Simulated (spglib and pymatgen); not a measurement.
Space group I4₁/amd, origin choice 1 (No. 141); a = 10.552 Å, b = 10.552 Å, c = 21.012 Å, α = 90.00°, β = 90.00°, γ = 90.00°

```csv
atom,site,symmetry,x,y,z
Cs,16f,.2.,0.2234,0.2500,0.1250
Tl,4a,-4m2,0.0000,0.0000,0.0000
Sb,4b,-4m2,0.0000,0.0000,0.5000
Cl,16h,.m.,0.2480,0.0000,0.0041
Cl,16h,.m.,0.2730,0.0000,0.2510
Cl,8e,2mm.,0.0000,0.0000,0.1243
Cl,8e,2mm.,0.0000,0.0000,0.3861
```

Primitive lattice vectors (Å):
```
 -5.2760    5.2760   10.5062
  5.2760   -5.2760   10.5062
  5.2760    5.2760  -10.5062
```

Task: Give the reciprocal lattice vectors (with 2π) and the volume of the Brillouin zone.

Result: rows in 1/Å:
```
0.0000  0.5955  0.2990
0.5955  0.0000  0.2990
0.5955  0.5955  0.0000
```

Zone volume 0.2120 Å⁻³.

Task: How many irreducible k-points remain of a Γ-centred 6×6×6 mesh, with time reversal?

Result: 30 of 216.

Task: Give a standard band path and its points in this reciprocal basis.

Result: Several could match; the one computed here: the path of Hinuma et al. (seekpath, lattice type tI2): Γ–X, X–P, P–N, N–Γ, Γ–M, M–S, S_0–Γ, X–R, G–M.

```csv
point,k1,k2,k3
Γ,0.0000,0.0000,0.0000
X,0.0000,0.0000,0.5000
P,0.2500,0.2500,0.2500
N,0.0000,0.5000,0.0000
M,0.5000,0.5000,-0.5000
S,0.3130,0.6870,-0.3130
S_0,-0.3130,0.3130,0.3130
R,-0.1261,0.1261,0.5000
G,0.5000,0.5000,-0.1261
```

The structure is the DFT-relaxed one (GGA, GGA+U or r2SCAN) of Materials Project entry mp-650007. (spglib and pymatgen; tolerance 0.01 Å.)
